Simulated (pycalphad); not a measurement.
Computed with pycalphad from the COST 507 light-alloy database (1999), at 1 atm. These are 1990s assessments: newer ones move some temperatures and phases. Amounts are mole fractions of atoms. Diffusion is slow at the low end, where real alloys seldom reach equilibrium.

Give the equilibrium state of Zn-0.13Mg (at.%) at 670 K.

hcp (Zn), fraction 0.996, with 0.12 Mg at.%; liquid, fraction 0.004, with 3.5 Mg at.%.

Give the equilibrium state of Zn-0.13Mg (at.%) at 310 K.

hcp (Zn), fraction 0.992, with <0.01 Mg at.%; MG2ZN11, fraction 0.008, with 15.4 Mg at.%.

Database names, with the compositions (at.%) that they take in these runs: MG2ZN11: Zn 85 Mg 15.
